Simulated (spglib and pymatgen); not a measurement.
Space group I4/m (No. 87); a = 5.6623 Å, b = 5.6623 Å, c = 8.1617 Å, α = 90.00°, β = 90.00°, γ = 90.00°

| atom | site | symmetry | x | y | z |
|---|---|---|---|---|---|
| Sr | 4d | -4.. | 0.0000 | 0.5000 | 0.2500 |
| Zn | 2b | 4/m.. | 0.0000 | 0.0000 | 0.5000 |
| W | 2a | 4/m.. | 0.0000 | 0.0000 | 0.0000 |
| O | 8h | m.. | 0.2848 | 0.1947 | 0.0000 |
| O | 4e | 4.. | 0.0000 | 0.0000 | 0.2394 |

Problem. Treat the ions as point charges Sr +2, Zn +2, W +6, O -2: what are the Madelung potentials and the lattice sum per formula unit?

Solution. Ewald energy -387.90 eV per Sr2ZnWO6 (-37427 kJ/mol). Potentials: Sr (4d) -19.69 V, Zn (2b) -28.64 V, W (2a) -58.92 V, O (8h) 23.83 V, O (4e) 23.90 V (zero of potential: the cell average). This is the point-charge term alone, without repulsion, polarisation or covalency.

The structure is the DFT-relaxed one (GGA, GGA+U or r2SCAN) of Materials Project entry mp-1079778. Analysis: spglib and pymatgen, 0.01 Å.
